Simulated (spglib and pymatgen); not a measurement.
Simulated powder pattern, Fe Kα, λ = 1.93735 Å (kinematic, ideal powder, no thermal factors, no anomalous dispersion; the 14 strongest lines at most, above 1 %, up to 2θ = 90°):

| 2θ (°) | I/Imax (%) |
|---|---|
| 20.40 | 21 |
| 33.62 | 33 |
| 39.65 | 100 |
| 48.29 | 48 |
| 60.13 | 10 |
| 64.19 | 49 |
| 70.68 | 81 |
| 74.45 | 3.1 |
| 80.59 | 3.5 |
| 84.22 | 12 |

### Question
Pick the candidate that matches the pattern.
A. Co3S4, Fd-3m, origin choice 1 (No. 227), a = b = c = 9.4730 Å, α = β = γ = 90.00°
B. FeCo, Pm-3m (No. 221), a = b = c = 2.8390 Å, α = β = γ = 90.00°
C. SnS2, P-3m1 (No. 164), a = b = 3.6743 Å, c = 6.2288 Å, α = β = 90.00°, γ = 120.00°
D. HgS, F-43m (No. 216), a = b = c = 5.9393 Å, α = β = γ = 90.00°

### Answer
A, Co3S4, Fd-3m, origin choice 1 (No. 227), a = b = c = 9.4730 Å, α = β = γ = 90.00°

Other candidates: FeCo, DFT-relaxed, Materials Project mp-2090; SnS2, DFT-relaxed, Materials Project mp-1170; HgS, DFT-relaxed, Materials Project mp-1123.

Structure: Materials Project mp-943, relaxed with DFT. By spglib and pymatgen, symprec 0.01 Å.
